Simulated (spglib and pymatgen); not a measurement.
Simulated powder pattern, Cu Kα1, λ = 1.54056 Å (kinematic, ideal powder, no thermal factors, no anomalous dispersion; the 14 strongest lines at most, above 1 %, up to 2θ = 90°):

```tsv
2θ (°)	I/Imax (%)
21.87	40
29.02	100
33.12	84
37.12	17
44.60	35
47.40	65
56.66	32
59.15	29
60.03	15
69.49	11
70.30	9.6
77.01	11
79.07	11
79.94	12
```

Pick the candidate that matches the pattern.
(A) ZnAgF3, R-3, hexagonal axes (No. 148), a = b = 5.4059 Å, c = 16.3054 Å, α = β = 90.00°, γ = 120.00°
(B) Ca2Zn3Ag, Cm (No. 8), a = 10.4896 Å, b = 4.5836 Å, c = 7.3761 Å, α = γ = 90.00°, β = 133.98°
(C) KAgF3, Pm-3m (No. 221), a = b = c = 4.3133 Å, α = β = γ = 90.00°
(D) LiAgF4, C2/m (No. 12), a = 6.6569 Å, b = 6.3208 Å, c = 3.4728 Å, α = γ = 90.00°, β = 98.07°

A, ZnAgF3, R-3, hexagonal axes (No. 148), a = b = 5.4059 Å, c = 16.3054 Å, α = β = 90.00°, γ = 120.00°

Other candidates: KAgF3, DFT-relaxed, Materials Project mp-13819; Ca2Zn3Ag, DFT-relaxed, Materials Project mp-1227685; LiAgF4, DFT-relaxed, Materials Project mp-861245.

Structure: Materials Project mp-998537, relaxed with DFT. Worked out with spglib and pymatgen to 0.01 Å.
